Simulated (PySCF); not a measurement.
Gas-phase reaction: 4 vinylsilane + C2H6 → 4 CH3SiH + 2 C3H7 (n-propyl)

Computed with PySCF and rigid-rotor harmonic-oscillator thermochemistry at 1 bar. † marks an energy on the PBE0/def2-TZVP geometry and frequencies; other levels use their own. CCSD(T) freezes the core. 6-31G* has spherical d functions here. Open shells (unrestricted): C3H7 (n-propyl) (multiplicity 2); the rest are closed-shell singlets. B3LYP is the form with VWN-RPA correlation. No R ln 2 is added for the mirror-image form of C3H7 (n-propyl). CH3SiH: computed as isolated molecules; such fragments, hydroxides, amides, oligomers or adducts are transient or little studied in the gas. CCSD(T) isn't extrapolated to the basis-set limit. The harmonic model lacks anharmonicity and excited electronic states, which grow with temperature; levels with a mode under 35 cm⁻¹ are left out. Internal rotation in vinylsilane, C2H6, CH3SiH, C3H7 (n-propyl) is treated as a harmonic vibration of one conformer, which makes the entropy rough.

| level | ΔE electronic, kJ | ΔH°(298 K), kJ | ΔS°(298 K), J/K | ΔG°(800 K), kJ |
|---|---|---|---|---|
| B3LYP/6-31G* | 677 | 691 | 240 | 498 |
| B3LYP/def2-TZVP† | 713 | 726 | 248 | 527 |
| BLYP/def2-TZVP† | 707 | 721 | 248 | 521 |
| CCSD(T)/def2-SVP† | 704 | 717 | 248 | 517 |
| M06-2X/def2-TZVP† | 700 | 713 | 248 | 514 |
| PBE/def2-SVP | 690 | 703 | 249 | 503 |
| PBE/def2-TZVP† | 694 | 708 | 248 | 508 |
| LDA/def2-TZVP† | 736 | 750 | 248 | 550 |
ΔH° is lowest at B3LYP/6-31G* and highest at LDA/def2-TZVP†. No reference value is set beside these.
